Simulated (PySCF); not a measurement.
Gas-phase reaction: 3 C5H8 (cyclic) → 2 C3H6 (propylene) + 3 C3H4 (propyne)

Computed with PySCF and rigid-rotor harmonic-oscillator thermochemistry at 1 bar. The comparison is the NASA 1993 polynomial table, which mixes measured and estimated data. † marks an energy on the PBE0/def2-TZVP geometry and frequencies; other levels use their own. MP2 freezes the core. 6-31G* has spherical d functions here. All species are closed-shell singlets. MP2 isn't extrapolated to the basis-set limit; its ΔH°(298 K) is 537.8 kJ in def2-SVP and 509.6 kJ in def2-TZVPP. The harmonic model lacks anharmonicity and excited electronic states, which grow with temperature; levels with a mode under 35 cm⁻¹ are left out. Internal rotation in C3H6 (propylene) is treated as a harmonic vibration of one conformer, which makes the entropy rough. The table's entry may be an old estimate for C5H8 (cyclic) (not checked at source).

log10 K (1 bar standard state):

```csv
T (K),table,BLYP/def2-TZVP†,HF/6-31G*,HF/def2-TZVP†,MP2/def2-SVP†,MP2/def2-TZVPP†
600,-21.2,-8.9,-19.8,-13.9,-25.4,-23.0
800,-10.2,-1.1,-9.3,-4.9,-13.5,-11.7
1000,-3.7,3.5,-3.0,0.5,-6.4,-4.9
1400,3.6,8.8,4.1,6.6,1.7,2.7
1600,5.9,10.3,6.3,8.5,4.1,5.1
```
Ten kJ in ΔG° is worth 0.87 decades in K at 600 K and 0.33 at 1600 K.
